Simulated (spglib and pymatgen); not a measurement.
Space group I4/mcm (No. 140); a = 6.281 Å, b = 6.281 Å, c = 9.578 Å, α = 90.00°, β = 90.00°, γ = 90.00°

```json
[
 {"atom": "Ga", "site": "4c", "symmetry": "4/m..", "x": "0.0000", "y": "0.0000", "z": "0.0000"},
 {"atom": "Ga", "site": "16l", "symmetry": "..m", "x": "0.1503", "y": "0.3497", "z": "0.1432"},
 {"atom": "Ni", "site": "4a", "symmetry": "422", "x": "0.0000", "y": "0.0000", "z": "0.2500"}
]
```

Question: List all atoms of the conventional cell.

Answer: 24 atoms, in fractional coordinates:

```tsv
atom	x	y	z
Ga	0.0000	0.0000	0.0000
Ga	0.0000	0.0000	0.5000
Ga	0.5000	0.5000	0.0000
Ga	0.5000	0.5000	0.5000
Ga	0.1503	0.3497	0.1432
Ga	0.1503	0.3497	0.8568
Ga	0.1503	0.6503	0.3568
Ga	0.1503	0.6503	0.6432
Ga	0.3497	0.1503	0.3568
Ga	0.3497	0.1503	0.6432
Ga	0.3497	0.8497	0.1432
Ga	0.3497	0.8497	0.8568
Ga	0.6503	0.1503	0.1432
Ga	0.6503	0.1503	0.8568
Ga	0.6503	0.8497	0.3568
Ga	0.6503	0.8497	0.6432
Ga	0.8497	0.3497	0.3568
Ga	0.8497	0.3497	0.6432
Ga	0.8497	0.6503	0.1432
Ga	0.8497	0.6503	0.8568
Ni	0.0000	0.0000	0.2500
Ni	0.0000	0.0000	0.7500
Ni	0.5000	0.5000	0.2500
Ni	0.5000	0.5000	0.7500
```

Structure: Materials Project mp-1095578, relaxed with DFT. Analysis: spglib and pymatgen, 0.01 Å.
